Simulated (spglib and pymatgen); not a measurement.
```yaml
crystal:
  lattice:
    - [3.94991, 0.00000, 0.00000]
    - [0.00000, 3.94991, 0.00000]
    - [0.00000, 0.00000, 7.12742]
  atoms:
    - { symbol: Mg, position: [0.00000, 0.00000, 0.00000] }
    - { symbol: As, position: [0.50000, 0.50000, 0.50000] }
    - { symbol: Pt, position: [0.50000, 0.50000, 0.00000] }
    - { symbol: Pt, position: [0.00000, 0.50000, 0.27910] }
    - { symbol: Pt, position: [0.00000, 0.50000, 0.72090] }
    - { symbol: Pt, position: [0.50000, 0.00000, 0.27910] }
    - { symbol: Pt, position: [0.50000, 0.00000, 0.72090] }
```

Reduce this cell to its standard setting and name the space group.

Tetragonal, point group 4/mmm, Pearson symbol tP7; the primitive cell holds 7 atoms. Sites, in one of the equivalent choices of origin:

Space group P4/mmm (No. 123); a = b = 3.9499 Å, c = 7.1274 Å, α = β = γ = 90.00°

```
atom  site  symmetry       x       y       z
----  ----  --------  ------  ------  ------
Mg      1a     4/mmm  0.0000  0.0000  0.0000
As      1d     4/mmm  0.5000  0.5000  0.5000
Pt      1c     4/mmm  0.5000  0.5000  0.0000
Pt      4i      2mm.  0.0000  0.5000  0.2791
```

The structure is the DFT-relaxed one (GGA, GGA+U or r2SCAN) of Materials Project entry mp-865146. (spglib and pymatgen; tolerance 0.01 Å.)
